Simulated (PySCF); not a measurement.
Gas-phase reaction: 5 H₃SiNH₂ = SiH₂(NH₂)₂ + 3 NH₃ + 2 Si₂H₅

Method: PySCF energies (xtb for GFN2) plus ideal-gas RRHO corrections (1 bar). † marks an energy on the PBE0/def2-TZVP geometry and frequencies; other levels use their own. CCSD(T) freezes the core. 6-31G* has spherical d functions here. Open shells (unrestricted): Si₂H₅ (multiplicity 2); the rest are closed-shell singlets. GFN2 has no spin-polarisation term. B3LYP is the form with VWN-RPA correlation. No R ln 2 is added for the mirror-image form of SiH₂(NH₂)₂. H₃SiNH₂, SiH₂(NH₂)₂, Si₂H₅: computed as isolated molecules; such fragments, hydroxides, amides, oligomers or adducts are transient or little studied in the gas. CCSD(T) isn't extrapolated to the basis-set limit; its ΔH°(298 K) is 385.6 kJ in def2-SVP and 401.3 kJ in def2-TZVPP. The harmonic model lacks anharmonicity and excited electronic states, which grow with temperature; levels with a mode under 35 cm⁻¹ are left out. Internal rotation in H₃SiNH₂, SiH₂(NH₂)₂, Si₂H₅ is treated as a harmonic vibration of one conformer, which makes the entropy rough.

ΔH° and ΔS° at 298 K: B3LYP/6-31G* 388 kJ, 136 J/K; BLYP/def2-TZVP† 380 kJ, 130 J/K; CCSD(T)/def2-SVP† 386 kJ, 130 J/K; GFN2-xTB 655 kJ, 145 J/K; HF/def2-TZVP† 387 kJ, 130 J/K.

Question: With the heat capacities included, give log10 K (1 bar) at 800, 1000, 1200, 1600, 1800 K from B3LYP/6-31G*, BLYP/def2-TZVP†, CCSD(T)/def2-SVP†, GFN2-xTB, HF/def2-TZVP†.

Answer: 
```
T (K)  B3LYP/6-31G*  BLYP/def2-TZVP†  CCSD(T)/def2-SVP†  GFN2-xTB  HF/def2-TZVP†
-----  ------------  ---------------  -----------------  --------  -------------
800           -18.2            -17.9              -18.3     -35.3          -18.4
1000          -13.1            -13.0              -13.3     -26.8          -13.4
1200           -9.8             -9.8              -10.0     -21.2          -10.1
1600           -5.8             -5.8               -6.0     -14.3           -6.1
1800           -4.5             -4.5               -4.7     -12.0           -4.7
```
